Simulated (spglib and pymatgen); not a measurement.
SrPrMgRuO6 structure problem

```yaml
crystal:
  lattice:
    - [5.60188, 0.00000, 0.00000]
    - [0.00000, 5.67837, 0.00000]
    - [-5.57854, 0.00000, 7.92490]
  atoms:
    - { symbol: Sr, position: [0.24480, 0.22020, 0.74920] }
    - { symbol: Sr, position: [0.24480, 0.77980, 0.24920] }
    - { symbol: Pr, position: [0.76150, 0.29910, 0.24890] }
    - { symbol: Pr, position: [0.76150, 0.70090, 0.74890] }
    - { symbol: Mg, position: [0.49970, 0.75640, 0.99900] }
    - { symbol: Mg, position: [0.49970, 0.24360, 0.49900] }
    - { symbol: Ru, position: [0.00010, 0.75240, 0.50030] }
    - { symbol: Ru, position: [0.00010, 0.24760, 0.00030] }
    - { symbol: O, position: [0.33120, 0.76320, 0.74370] }
    - { symbol: O, position: [0.33120, 0.23680, 0.24370] }
    - { symbol: O, position: [0.69330, 0.72730, 0.25630] }
    - { symbol: O, position: [0.69330, 0.27270, 0.75630] }
    - { symbol: O, position: [0.75810, 0.95110, 0.54360] }
    - { symbol: O, position: [0.75810, 0.04890, 0.04360] }
    - { symbol: O, position: [0.23470, 0.53300, 0.46360] }
    - { symbol: O, position: [0.23470, 0.46700, 0.96360] }
    - { symbol: O, position: [0.15370, 0.03650, 0.45650] }
    - { symbol: O, position: [0.15370, 0.96350, 0.95650] }
    - { symbol: O, position: [0.82300, 0.47830, 0.53900] }
    - { symbol: O, position: [0.82300, 0.52170, 0.03900] }
```

Convert this structure to an XYZ file.


```xyz
20
Lattice="5.6019 0.0000 0.0000 0.0000 5.6784 0.0000 -5.5785 0.0000 7.9249" Properties=species:S:1:pos:R:3 pbc="T T T"
Sr    -2.8081     1.2504     5.9373
Sr    -0.0188     4.4280     1.9749
Pr     2.8773     1.6984     1.9725
Pr     0.0881     3.9800     5.9350
Mg    -2.7737     4.2951     7.9170
Mg     0.0156     1.3833     3.9545
Ru    -2.7904     4.2724     3.9648
Ru    -0.0011     1.4060     0.0024
O     -2.2934     4.3337     5.8937
O      0.4959     1.3446     1.9313
O      2.4540     4.1299     2.0312
O     -0.3353     1.5485     5.9936
O      1.2143     5.4007     4.3080
O      4.0036     0.2777     0.3455
O     -1.2715     3.0266     3.6740
O     -4.0607     2.6518     7.6364
O     -1.6856     0.2073     3.6177
O     -4.4749     5.4711     7.5802
O      1.6035     2.7160     4.2715
O      4.3928     2.9624     0.3091
```

Structure: Materials Project mp-1218058, relaxed with DFT. Worked out with spglib and pymatgen to 0.01 Å.
